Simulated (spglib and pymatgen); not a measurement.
La(ZnAs)₃ structure problem

Space group Pnma (No. 62); a = 12.624 Å, b = 4.101 Å, c = 11.552 Å, α = β = γ = 90.00°

```csv
atom,site,symmetry,x,y,z
La,4c,.m.,0.1623,0.2500,0.4410
Zn,4c,.m.,0.0504,0.2500,0.7360
Zn,4c,.m.,0.2233,0.2500,0.1541
Zn,4c,.m.,0.0663,0.7500,0.0368
As,4c,.m.,0.1384,0.2500,0.9346
As,4c,.m.,0.1466,0.7500,0.2374
As,4c,.m.,0.4154,0.2500,0.1187
```

Question: List the spots of the zero-order Laue zone for the beam along [110].

Answer: one of each Friedel pair, out to 0.52 1/Å (kinematic intensities, thin crystal, no double diffraction; above 0.5 % of the strongest):

| hkl | g (1/Å) | d (Å) | I (%) |
|---|---|---|---|
| 002 | 0.173 | 5.776 | 31 |
| 1 -1 1 | 0.271 | 3.696 | 3.0 |
| 1 -1 -1 | 0.271 | 3.696 | 3.0 |
| 1 -1 2 | 0.309 | 3.233 | 100 |
| 1 -1 -2 | 0.309 | 3.233 | 100 |
| 004 | 0.346 | 2.888 | 9.5 |
| 1 -1 3 | 0.365 | 2.740 | 41 |
| 1 -1 -3 | 0.365 | 2.740 | 41 |
| 1 -1 4 | 0.431 | 2.321 | 82 |
| 1 -1 -4 | 0.431 | 2.321 | 82 |
| 1 -1 5 | 0.503 | 1.988 | 6.7 |
| 1 -1 -5 | 0.503 | 1.988 | 6.7 |
| 2 -2 0 | 0.513 | 1.950 | 0.7 |
| 006 | 0.519 | 1.925 | 71 |
| 2 -2 1 | 0.520 | 1.923 | 1.5 |
| 2 -2 -1 | 0.520 | 1.923 | 1.5 |

Structure: Materials Project mp-866648, relaxed with DFT. Worked out with spglib and pymatgen to 0.01 Å.
